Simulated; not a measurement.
The structure below was handed to an optimiser as a first guess. [Si(Me)Cl3]+, start shape: square pyramidal with the centre at the apex.

```xyz
8

C      0.0000    -0.9563    -0.0185
Si     0.0000     0.7655     0.7844
Cl    -1.8333     0.7655    -0.0705
Cl     0.0000     2.5987    -0.0704
Cl     1.8333     0.7655    -0.0705
H      0.8516    -1.5445     0.3116
H     -0.9002    -1.5090     0.2354
H      0.0485    -0.8855    -1.1015
```
Charge +1, spin multiplicity 2.

Calculation: PBE0/def2-TZVP, unrestricted as run.

After 20 energy evaluations the energy has fallen by 121.2 kcal/mol and the intended bonds are there, in a shape that is four-coordinate with largest angles of 119° and 115°. The end point (Cs): minimum.

Final distances Si2–C1 1.819 Å, Si2–Cl3 2.110 Å, Si2–Cl4 2.110 Å, Si2–Cl5 1.978 Å; angles at Si2 78, 112, 112, 115, 115, 119°.

Another start of this set ends 3.85 kcal/mol lower at this level (four-coordinate with largest angles of 117° and 117°; that end against this one: C–Si 2.15 against 1.82 Å; Cl–Si 1.98 against 1.98/2.11 Å; sorted bond angles differing by up to 38°; Cl–Si–C–H torsions 60° against 44/59/77°, perhaps another electronic state; C3v). At the end point <S²> = 0.76. Bonds are judged by distance (1.2 times the sum of covalent radii, 1.32 for bridging hydrogen, 1.5 where pieces are held stiffly; atoms across a flat four-ring of two O, N, S or halogen bridges, and doubly bridged s-block atoms, are not joined).
